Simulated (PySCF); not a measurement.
Gas-phase reaction: 2 SnCl3 + SnH3Cl + Cl2 → 3 SnHCl3

Method: PySCF energies (xtb for GFN2) plus ideal-gas RRHO corrections (1 bar). † marks an energy on the PBE0/def2-TZVP geometry and frequencies; other levels use their own. MP2 freezes the core. Open shells (unrestricted): SnCl3 (multiplicity 2); the rest are closed-shell singlets. GFN2 has no spin-polarisation term. Sn: scalar-relativistic def2 core potential, no spin-orbit coupling. SnCl3, SnH3Cl, SnHCl3: computed as isolated molecules; such fragments, hydroxides, amides, oligomers or adducts are transient or little studied in the gas. MP2 isn't extrapolated to the basis-set limit; its ΔH°(298 K) is -521.7 kJ in def2-SVP and -513.3 kJ in def2-TZVPP. The harmonic model lacks anharmonicity and excited electronic states, which grow with temperature; levels with a mode under 35 cm⁻¹ are left out. Soft modes under 120 cm⁻¹ make the harmonic entropy rough for SnCl3, SnHCl3.

ΔH° and ΔS° at 298 K: BLYP/def2-TZVP† -377 kJ, -164 J/K; GFN2-xTB -159 kJ, -160 J/K; HF/def2-TZVP† -454 kJ, -164 J/K; MP2/def2-SVP† -522 kJ, -164 J/K; ωB97M-V/def2-TZVP† -474 kJ, -164 J/K.

With the heat capacities included, give log10 K (1 bar) at 800, 1200, 1400, 1800, 2500 K from BLYP/def2-TZVP†, GFN2-xTB, HF/def2-TZVP†, MP2/def2-SVP†, ωB97M-V/def2-TZVP†.


```
T (K)  BLYP/def2-TZVP†  GFN2-xTB  HF/def2-TZVP†  MP2/def2-SVP†  ωB97M-V/def2-TZVP†
-----  ---------------  --------  -------------  -------------  ------------------
800               16.2       2.3           21.3           25.7                22.6
1200               8.2      -0.9           11.5           14.5                12.4
1400               5.9      -1.7            8.8           11.3                 9.5
1800               2.9      -2.9            5.2            7.1                 5.7
2500               0.0      -4.0            1.6            3.1                 2.1
```
